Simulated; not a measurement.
A self-consistent single point of SrMg₂Bi₂ (P-3m1, 5 atoms in the cell) with the unnamed code.

Method of the run: HSE06, default PAW files made with PBE (plane waves; the unnamed code).

```
CELL_PARAMETERS angstrom
      4.78721     0.00000     0.00000
     -2.39360     4.14584     0.00000
      0.00000     0.00000     7.91264
ATOMIC_POSITIONS crystal
  Sr 0.00000 0.00000 0.00000
  Mg 0.66667 0.33333 0.37504
  Mg 0.33333 0.66667 0.62496
  Bi 0.66667 0.33333 0.74673
  Bi 0.33333 0.66667 0.25327
```

Reference input (self-consistent single point, DFT, HSE06, plane waves, default PAW files made with PBE): basis.ecutwfc = 420 eV; kpoints.mp_grid.grid = 4 4 2; hamiltonian.xc = hse06; hamiltonian.pseudopotentials = {kind: paw} (the program's default PAW files); scf.occupations.method = gaussian; scf.occupations.width = 0.02 eV. This run's input differs from it in these lines:

Input for the unnamed code:
```diff
@@ -14,3 +14,3 @@
 kpoints:
-  mp_grid: { grid: [4, 4, 2] }
+  mp_grid: { grid: [6, 6, 3] }
 hamiltonian:
```

Output (repeated stretches shortened):

```
   [... inner SCF lines left out ...]
SCF 1 stopped early in 5 iterations: F = -32187.884921 eV  dr2 = 3.44e-6
Functional: x = pbe(κ = 0.804, μ = 0.2195149727645171) + 0.25 (exact − pbe) at short range (hse, ω = 0.20786987370883472 Å⁻¹), c = pbe(β = 0.06672455060314922); HSE06 as pw.x's `hse` composes it (authors' and Libxc's form: `xc: wpbeh`)
Exchange kernel: α = 0.2500, screened, ω = 0.2079 Å⁻¹, Wigner–Seitz truncation, v(0) = 1046.8642 eV·Å³, q-mesh 6×6×3, nearest image of the exchange supercell L = 23.74 Å, pair-density grid 24×24×36, without the augmentation charges, whose exchange [...]
SCF 2 stopped early in 8 iterations: F = -32199.161356 eV  dr2 = 1.84e-6
hybrid outer 1: dexx = +1.336e-2 eV, tail = 7.44e-5 eV
Exchange kernel: α = 0.2500, screened, ω = 0.2079 Å⁻¹, Wigner–Seitz truncation, v(0) = 1046.8642 eV·Å³, q-mesh 6×6×3, nearest image of the exchange supercell L = 23.74 Å, pair-density grid 24×24×36, without the augmentation charges, whose exchange [...]
SCF 3 converged in 5 iterations: F = -32199.161111 eV  dr2 = 1.04e-9
hybrid outer 2: dexx = +4.540e-7 eV, tail = 3.29e-8 eV, Δε = 2.00e-3 eV (about 7.31e-5 eV left of the loop's levels), ΔF = 4.04e-3 eV/Å (tail 6.88e-4)
hybrid SCF converged: 2 outer / 13 inner (+5 warm-up), last move |dexx| = 4.54e-7 eV, tail = 3.29e-8 eV
Stability not checked (fock_operator)
Free energy (F): -32199.161111 eV
Frozen-core exchange: fock
Internal energy: -32199.161111 eV  (E = F + TS)
E sigma→0 (E₀):  -32199.161111 eV
Fermi energy:    7.812040 eV
--- Forces (eV/Å), atoms counted from 1 ---
  atom   1  Sr    -0.00000000     0.00000000     0.00000000
  atom   2  Mg    -0.00000000     0.00000000    -0.03777025
  atom   3  Mg     0.00000000    -0.00000000     0.03777025
  atom   4  Bi    -0.00000000     0.00000000     0.00831599
  atom   5  Bi     0.00000000    -0.00000000    -0.00831599
--- Stress (GPa, compression-positive) ---
        0.701225      -0.000000       0.000000
        0.000000       0.701225       0.000000
        0.000000       0.000000       0.844244
  P = ⅓ Tr σ = 0.7489 GPa (7.489 kbar)
  The stress holds the Pulay correction. Without it, at fixed plane waves, as pw.x and ABINIT print it: P = 0.7367 GPa
```

The run converged, with 18 iterations in all over 3 SCF loops. Against the reference run the free energy goes down by 14.2 meV/atom, the pressure moves little (0.77 to 0.75 GPa), the largest force goes from 0.027 to 0.038 eV/Å and the gap on the mesh goes from 1.179 to 1.160 eV.

The starting cell comes from a database of computed structures (which also holds hypothetical and non-ambient phases and stackings), without a prior relaxation at this level. Its lattice was rescaled by a random factor within 2.5 % of one. Spin-orbit coupling is off. The unnamed code's pressure includes its estimate of the finite-basis (Pulay) stress.

Cost on one core of a shared machine: roughly 3 min.
